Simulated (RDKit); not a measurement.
Input file for RDKit: UFF on C2H6O2 (SMILES OCCO), a point of a torsion scan.

```python
from rdkit import Chem
from rdkit.Chem import AllChem, rdDetermineBonds

blocks = [
'''10

O     1.33176867   -0.65165833    0.24602216
C     0.54986737    0.48391680   -0.06935216
C    -0.86107662    0.01233993   -0.50470657
O    -1.00849332   -1.38130662   -0.47888589
H     2.20789740   -0.36447612    0.51695339
H     0.47046646    1.13979938    0.80680442
H     1.02171125    1.05024322   -0.88225126
H    -1.61560475    0.45163117    0.16043945
H    -1.06581791    0.36238672   -1.52464493
H    -0.16455927   -1.75080886   -0.18481515
''',
]
mol = None
for b in blocks:
    f = Chem.MolFromXYZBlock(b)
    rdDetermineBonds.DetermineBonds(f, charge=0)
    mol = f if mol is None else Chem.CombineMols(mol, f)
Chem.SanitizeMol(mol)
print(Chem.MolToSmiles(Chem.RemoveHs(mol)))
ff = AllChem.UFFGetMoleculeForceField(mol, vdwThresh=100.0, ignoreInterfragInteractions=False)
e = ff.CalcEnergy()
print(f'UFF energy {e:.6f} kcal/mol')
```

The log:

```
OCCO
UFF energy 32.908056 kcal/mol
```

The run finished.

Cost: around 0.010 core-seconds (rough).
